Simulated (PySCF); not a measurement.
System: TaH4, charge 1, multiplicity 1. The spin state was set by rule; other spins were not relaxed. SMILES of the parent species: [TaH4]
Geometry from a B3LYP-D3(BJ)/def2-TZVP (unnamed code) optimisation:
```
Ta
H 1 1.7356
H 1 1.7356 2 109.47
H 1 1.7356 2 109.47 3 120.00
H 1 1.7356 2 109.47 3 -120.00
```
Charge +1, spin multiplicity 1.

Dispersion corrections to the total energy (kcal/mol) from the dftd3 and dftd4 libraries through PySCF: D3(BJ) without and D4 with the three-body term, each with the damping fitted for the functional named.

| functional | D3(BJ) | D4 |
|---|---|---|
| PBE | -1.20 | -0.65 |
| B2GP-PLYP | -1.31 | -0.27 |
| TPSSh | (withheld) | -0.79 |
| BP86 | (withheld) | -0.87 |
| revPBE | -2.87 | (withheld) |
| TPSS | -1.55 | -0.88 |
| LC-wPBE | -1.23 | -0.74 |

Question: Complete the blanks.

Answer: 
- TPSSh, D3(BJ): -1.43
- BP86, D3(BJ): -2.16
- revPBE, D4: -1.82
